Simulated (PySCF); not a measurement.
F3H5Si3, SMILES [Si]([SiH2][SiH3])(F)(F)F.

Geometry: PBE0-D3(BJ)/def2-SVP. One conformer was computed; it need not be the lowest.

These are SMD-B3LYP/6-31G* (PySCF) values and carry that method's errors.

Solvation free energies are E(SMD) − E(gas) at the gas-phase geometry, for 1 M in both phases. In vacuum the dipole moment is 2.40 D.

| solvent | ΔG(solv) (kcal/mol) | its non-electrostatic (CDS) part | dipole (D) |
|---|---|---|---|
| water | 2.4 | 5.2 | 2.88 |
| tetrahydrofuran | -1.4 | 0.8 | 2.80 |
| dimethylsulfoxide | -0.5 | 2.2 | 2.87 |
